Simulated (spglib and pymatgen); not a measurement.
# MgSc in Pm-3m

Space group Pm-3m (No. 221); a = b = c = 3.5964 Å, α = β = γ = 90.00°

```tsv
atom	site	symmetry	x	y	z
Mg	1a	m-3m	0.0000	0.0000	0.0000
Sc	1b	m-3m	0.5000	0.5000	0.5000
```

Problem. Do the factor-group analysis of the Γ-point phonons.

Solution. Point group m-3m, 2 atoms in the primitive cell, 6 modes. Γ = 2T1u. Acoustic: T1u. IR active: T1u. Raman active: none. Silent: none. (Labels as in phonopy's character tables, standard setting.)

The structure is the DFT-relaxed one (GGA, GGA+U or r2SCAN) of Materials Project entry mp-1174. Analysis: spglib and pymatgen, 0.01 Å.
